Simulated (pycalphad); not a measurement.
An equivalent pycalphad script:

```python
from pycalphad import Database, equilibrium, calculate, variables as v
import numpy as np
db = Database('COST507.tdb')
comps = ['MG', 'AL', 'LI', 'VA']
phases = ['AL12MG17', 'AL2LI3', 'AL4LI9', 'ALLI', 'ALLIMG_TAU', 'ALMG_BETA', 'ALMG_EPS', 'ALMG_GAMMA', 'BCC_A2', 'FCC_A1', 'HCP_A3', 'LIQUID']
eq = equilibrium(db, comps, phases, {v.X('AL'): 0.0059, v.X('LI'): 0.0671, v.T: np.arange(1050, 349, -20), v.P: 101325, v.N: 1}, output=['HM', 'SM'])
```

Computed with pycalphad from the COST 507 light-alloy database (1999), at 1 atm. These are 1990s assessments: newer ones move some temperatures and phases. Phase fractions are per mole of atoms. Diffusion is slow at the low end, where real alloys seldom reach equilibrium.

Results at three of the temperatures:

```
T = 1030.00 K, P = 101325 Pa, N = 1 mol of atoms
G = -52035 J/mol, H = 28904 J/mol, S = 78.58 J/(mol K)  (SER reference)
chemical potentials (J/mol): Mg -50066, Al -90348, Li -75873
phase             fraction      x(Mg)      x(Al)      x(Li)
LIQUID              1.0000     0.9270     0.0059     0.0671
```

```
T = 810.00 K, P = 101325 Pa, N = 1 mol of atoms
G = -36391 J/mol, H = 13809 J/mol, S = 61.98 J/(mol K)  (SER reference)
chemical potentials (J/mol): Mg -34866, Al -59192, Li -55453
phase             fraction      x(Mg)      x(Al)      x(Li)
HCP_A3              1.0000     0.9270     0.0059     0.0671
```

```
T = 750.00 K, P = 101325 Pa, N = 1 mol of atoms
G = -32742 J/mol, H = 11998 J/mol, S = 59.65 J/(mol K)  (SER reference)
chemical potentials (J/mol): Mg -31301, Al -53297, Li -50842
phase             fraction      x(Mg)      x(Al)      x(Li)
HCP_A3              1.0000     0.9270     0.0059     0.0671
```

Changes of the phase set, refined by bisection:

```json
[
 {"T (K)": "905.5", "phases above": "liquid", "phases below": "hcp + liquid"},
 {"T (K)": "891.9", "phases above": "hcp + liquid", "phases below": "hcp"},
 {"T (K)": "513.2", "phases above": "hcp", "phases below": "ALLI + hcp"}
]
```

Database names, with the compositions (at.%) that they take in these runs: ALLI: Li 50 Al 48 Mg 2. HCP_A3 is hcp.
